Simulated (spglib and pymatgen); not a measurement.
Mg$_{4}$AlSi$_{3}$: a form to analyse

```cif
data_Al4Mg16Si12
_chemical_formula_sum 'Mg16 Al4 Si12'
_space_group_name_H-M_alt 'P4/ncc :1'
_space_group_IT_number 130
_space_group_name_Hall 'P 4ab 2n -1ab'
_cell_length_a 6.55929
_cell_length_b 6.55929
_cell_length_c 13.82056
_cell_angle_alpha 90.000
_cell_angle_beta 90.000
_cell_angle_gamma 90.000
loop_
_space_group_symop_operation_xyz
  'x, y, z'
  '-y+1/2, x+1/2, z'
  '-x, -y, z'
  'y+1/2, -x+1/2, z'
  'x+1/2, -y+1/2, -z+1/2'
  '-y, -x, -z+1/2'
  '-x+1/2, y+1/2, -z+1/2'
  'y, x, -z+1/2'
  '-x+1/2, -y+1/2, -z'
  'y, -x, -z'
  'x+1/2, y+1/2, -z'
  '-y, x, -z'
  '-x, y, z+1/2'
  'y+1/2, x+1/2, z+1/2'
  'x, -y, z+1/2'
  '-y+1/2, -x+1/2, z+1/2'
loop_
_atom_site_label
_atom_site_type_symbol
_atom_site_symmetry_multiplicity
_atom_site_Wyckoff_symbol
_atom_site_fract_x
_atom_site_fract_y
_atom_site_fract_z
_atom_site_occupancy
Mg1 Mg 16 g 0.34446 0.31622 0.09709 1
Al1 Al 4 c 0.00000 0.50000 0.21874 1
Si1 Si 4 c 0.00000 0.50000 0.01624 1
Si2 Si 8 f 0.13268 0.13268 0.25000 1
```

Problem. Which lines does a powder of this crystal give with Co Kα radiation (λ = 1.79026 Å)?

Solution. Simulated powder pattern, Co Kα, λ = 1.79026 Å (kinematic, ideal powder, no thermal factors, no anomalous dispersion; the 30 strongest lines at most, above 1 %, up to 2θ = 90°):

| 2θ (°) | d (Å) | I/Imax (%) | hkl |
|---|---|---|---|
| 14.89 | 6.910 | 6.1 | (002) |
| 26.88 | 3.851 | 6.5 | (112) |
| 37.70 | 2.771 | 7.4 | (114) |
| 38.72 | 2.700 | 7.2 | (212) |
| 42.42 | 2.474 | 100 | (213) |
| 44.21 | 2.379 | 22 | (204) |
| 45.41 | 2.319 | 10 | (220) |
| 45.74 | 2.303 | 14 | (006) |
| 48.65 | 2.173 | 5.2 | (106) |
| 51.13 | 2.074 | 39 | (310) |
| 51.43 | 2.063 | 7.4 | (116) |
| 52.84 | 2.012 | 4.8 | (215) |
| 56.70 | 1.885 | 6.9 | (206) |
| 59.22 | 1.812 | 3.6 | (216) |
| 59.51 | 1.804 | 4.0 | (321) |
| 60.44 | 1.778 | 4.1 | (314) |
| 62.42 | 1.728 | 2.6 | (008) |
| 69.00 | 1.580 | 2.2 | (411) |
| 70.76 | 1.546 | 2.4 | (330) |
| 71.00 | 1.541 | 5.7 | (316) |
| 73.06 | 1.504 | 9.8 | (413) |
| 75.22 | 1.467 | 5.4 | (420) |
| 77.66 | 1.428 | 3.1 | (326) |
| 78.74 | 1.411 | 4.0 | (334) |
| 82.29 | 1.360 | 10 | (219) |
| 84.14 | 1.336 | 5.9 | (406) |
| 84.80 | 1.327 | 3.6 | (318) |
| 86.29 | 1.309 | 2.3 | (416) |
| 87.98 | 1.289 | 3.1 | (432)+(502) |
| 88.42 | 1.284 | 8.3 | (336) |

Coordinates from mp-1198317 of the Materials Project (computed, not measured). Worked out with spglib and pymatgen to 0.01 Å.
